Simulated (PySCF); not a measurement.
Gas-phase reaction: SbCl3 → Sb + 3 Cl

Computed with PySCF and rigid-rotor harmonic-oscillator thermochemistry at 1 bar. † marks an energy on the PBE0/def2-TZVP geometry and frequencies; other levels use their own. CCSD(T) freezes the core. Open shells (unrestricted): Sb (multiplicity 4), Cl (multiplicity 2); the rest are closed-shell singlets. Spin-orbit splitting is ignored; it lowers the true energy and changes the entropy of Cl. Sb: scalar-relativistic def2 core potential, no spin-orbit coupling. CCSD(T) isn't extrapolated to the basis-set limit.

| level | ΔH°(298 K), kJ |
|---|---|
| BLYP/def2-TZVP† | 942 |
| CCSD(T)/def2-TZVPP† | 888 |
| HF/def2-TZVP† | 563 |
| PBE0/def2-SVP† | (withheld) |
| PBE0/def2-TZVP | (withheld) |

Q: Some entries are withheld; supply them.

A: 
- PBE0/def2-SVP†, ΔH°(298 K), kJ: 917
- PBE0/def2-TZVP, ΔH°(298 K), kJ: 954
